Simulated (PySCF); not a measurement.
FH2NZn, SMILES [NH2][Zn][F].

Geometry optimised at PBE-D3(BJ)/def2-TZVP. The values are those of a single conformer.

Calculation: TDA-M06-2X/def2-SVPD (PySCF 2.14.0).

Vertical excitations. Gas-phase values at a fixed geometry. State labels are in the subgroup Cs.

Computed UV-visible absorptions:
```json
[
 {"state": "S1", "symmetry": "A'", "energy (eV)": "5.34", "λ (nm)": "232", "f": "0.078", "main pairs": "HOMO→LUMO 91 %"},
 {"state": "S2", "symmetry": "A\"", "energy (eV)": "6.27", "λ (nm)": "198", "f": "0.014", "main pairs": "HOMO→LUMO+1 97 %"},
 {"state": "S3", "symmetry": "A'", "energy (eV)": "7.06", "λ (nm)": "176", "f": "0.048", "main pairs": "HOMO→LUMO+2 86 %"},
 {"state": "S4", "symmetry": "A'", "energy (eV)": "7.52", "λ (nm)": "165", "f": "0.024", "main pairs": "HOMO→LUMO+3 73 %"},
 {"state": "S5", "symmetry": "A\"", "energy (eV)": "7.91", "λ (nm)": "157", "f": "0.021", "main pairs": "HOMO−2→LUMO 88 %"},
 {"state": "S6", "symmetry": "A'", "energy (eV)": "7.98", "λ (nm)": "155", "f": "0.071", "main pairs": "HOMO−3→LUMO 47 %, HOMO−1→LUMO 30 %, HOMO→LUMO+3 9 %"},
 {"state": "S7", "symmetry": "A'", "energy (eV)": "8.28", "λ (nm)": "150", "f": "0.177", "main pairs": "HOMO−1→LUMO 44 %, HOMO−3→LUMO 38 %"},
 {"state": "S8", "symmetry": "A\"", "energy (eV)": "8.61", "λ (nm)": "144", "f": "0.003", "main pairs": "HOMO→LUMO+4 93 %"},
 {"state": "S9", "symmetry": "A'", "energy (eV)": "8.94", "λ (nm)": "139", "f": "0.018", "main pairs": "HOMO−4→LUMO 66 %, HOMO−2→LUMO+1 23 %"},
 {"state": "S10", "symmetry": "A\"", "energy (eV)": "8.96", "λ (nm)": "138", "f": "0.025", "main pairs": "HOMO−1→LUMO+1 86 %"},
 {"state": "T1", "symmetry": "A'", "energy (eV)": "4.74", "λ (nm)": "261", "f": "0", "main pairs": "HOMO→LUMO 92 %"},
 {"state": "T2", "symmetry": "A\"", "energy (eV)": "6.17", "λ (nm)": "201", "f": "0", "main pairs": "HOMO→LUMO+1 95 %"},
 {"state": "T3", "symmetry": "A'", "energy (eV)": "6.34", "λ (nm)": "196", "f": "0", "main pairs": "HOMO→LUMO+2 89 %"},
 {"state": "T4", "symmetry": "A'", "energy (eV)": "7.26", "λ (nm)": "171", "f": "0", "main pairs": "HOMO−1→LUMO 79 %"}
]
```
Triplets are in the Tamm–Dancoff approximation.
